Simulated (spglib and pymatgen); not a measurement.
# NdSe2: one structure

This cell was written in a non-standard basis with a shifted origin.

```
CELL_PARAMETERS angstrom
      8.52331     4.19823     0.00000
      8.52331     0.00000     0.00000
      0.02268     0.00000    -8.43313
ATOMIC_POSITIONS crystal
  Nd 0.93652 0.14923 0.70456
  Nd 0.37828 0.15767 0.95804
  Nd 0.87828 0.20747 0.20456
  Nd 0.43652 0.09943 0.45804
  Se 0.97718 0.83141 0.44868
  Se 0.91397 0.52883 0.70609
  Se 0.40083 0.77807 0.95651
  Se 0.47718 0.33593 0.71392
  Se 0.41397 0.76493 0.45651
  Se 0.33762 0.47549 0.21392
  Se 0.90083 0.54197 0.20609
  Se 0.83762 0.97097 0.94868
```

What is the symmetry of this crystal? Give space group, standard cell and sites.

Monoclinic, point group 2/m, Pearson symbol mP12; the primitive cell holds 12 atoms. Sites, in one of the equivalent choices of origin:

Space group P2₁/c (No. 14); a = 8.523 Å, b = 4.198 Å, c = 8.433 Å, α = γ = 90.00°, β = 90.15°

```json
[
 {"atom": "Nd", "site": "4e", "symmetry": "1", "x": "0.2749", "y": "0.2209", "z": "0.1267"},
 {"atom": "Se", "site": "4e", "symmetry": "1", "x": "0.0023", "y": "0.6802", "z": "0.1174"},
 {"atom": "Se", "site": "4e", "symmetry": "1", "x": "0.6320", "y": "0.2434", "z": "0.1252"}
]
```

The structure is the DFT-relaxed one (GGA, GGA+U or r2SCAN) of Materials Project entry mp-570707. Analysis: spglib and pymatgen, 0.01 Å.
